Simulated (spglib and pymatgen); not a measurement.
Space group Fm-3m (No. 225); a = 12.377 Å, b = 12.377 Å, c = 12.377 Å, α = 90.00°, β = 90.00°, γ = 90.00°

| atom | site | symmetry | x | y | z |
|---|---|---|---|---|---|
| Zr | 24e | 4m.m | 0.0000 | 0.0000 | 0.3101 |
| Al | 32f | .3m | 0.8801 | 0.8801 | 0.8801 |
| Al | 32f | .3m | 0.3371 | 0.3371 | 0.3371 |
| Rh | 4a | m-3m | 0.0000 | 0.0000 | 0.0000 |
| Rh | 24d | m.mm | 0.0000 | 0.2500 | 0.2500 |

Primitive lattice vectors (Å):
```
0.0000  6.1883  6.1883
6.1883  0.0000  6.1883
6.1883  6.1883  0.0000
```

**Question.** Give the reciprocal lattice vectors (with 2π) and the volume of the Brillouin zone.

**Answer.** rows in 1/Å:
```
-0.5077   0.5077   0.5077
 0.5077  -0.5077   0.5077
 0.5077   0.5077  -0.5077
```

Zone volume 0.5234 Å⁻³.

**Question.** How many irreducible k-points remain of a Γ-centred 6×6×6 mesh, with time reversal?

**Answer.** 16 of 216.

The structure is the DFT-relaxed one (GGA, GGA+U or r2SCAN) of Materials Project entry mp-1192673. Analysis: spglib and pymatgen, 0.01 Å.
